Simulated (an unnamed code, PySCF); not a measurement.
Energy landscape of H2Al, doublet: symmetric bend, bond length relaxed. Scanned: H-Al-H angle. Other coordinates (Al-H bond length) were minimised at B3LYP/def2-TZVP.

Methods: CCSD(T)/cc-pVDZ = CCSD(T) on UHF/cc-pVDZ, frozen core (unnamed code); UKS-B3LYP/6-31G* = unrestricted B3LYP/6-31G*, spherical d run with PySCF; CASSCF(5,6)/cc-pVDZ (unnamed code).

Energies in eV, each method relative to its own lowest point.

```csv
a / °,CCSD(T)/cc-pVDZ,UKS-B3LYP/6-31G*,"CASSCF(5,6)/cc-pVDZ"
172.06,0.904,0.894,0.922
165.53,0.751,0.761,0.749
157.88,0.552,0.571,0.544
147.20,0.305,0.324,0.300
138.80,0.155,0.171,0.154
132.36,0.073,(withheld),0.074
122.52,0.006,(withheld),0.006
117.99,0.000,0.000,0.000
106.52,0.062,(withheld),0.059
101.37,0.128,0.113,0.123
93.25,0.288,0.263,0.276
84.66,0.538,0.503,0.516
76.68,0.853,0.812,0.818
66.41,1.383,1.350,1.333
60,1.787,1.774,1.738
```

Problem. Some entries are withheld; supply them.

Solution. 
- 132.36, UKS-B3LYP/6-31G*: 0.085
- 122.52, UKS-B3LYP/6-31G*: 0.010
- 106.52, UKS-B3LYP/6-31G*: 0.051

The scan ran from 180.0 to 60.0; beyond the range shown the relaxed coordinates jump or full CI changes its symmetry label.
